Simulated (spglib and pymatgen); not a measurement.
Space group Pnma (No. 62); a = 7.209 Å, b = 4.499 Å, c = 7.132 Å, α = β = γ = 90.00°

```tsv
atom	site	symmetry	x	y	z
Pr	4c	.m.	0.0348	0.2500	0.1857
Ga	4c	.m.	0.1684	0.2500	0.5871
Ni	4c	.m.	0.1876	0.7500	0.4057
```

Q: How many optical modes are there at Γ, of which symmetry, and which show in IR and Raman spectra?

A: Point group mmm, 12 atoms in the primitive cell, 36 modes. Γ = 6Ag + 3B1g + 6B2g + 3B3g + 3Au + 6B1u + 3B2u + 6B3u. Acoustic: B1u + B2u + B3u. IR active: 5B1u + 2B2u + 5B3u. Raman active: 6Ag + 3B1g + 6B2g + 3B3g. Silent: 3Au. (Labels as in phonopy's character tables, standard setting.)

Coordinates from mp-1103558 of the Materials Project (computed, not measured). (spglib and pymatgen; tolerance 0.01 Å.)
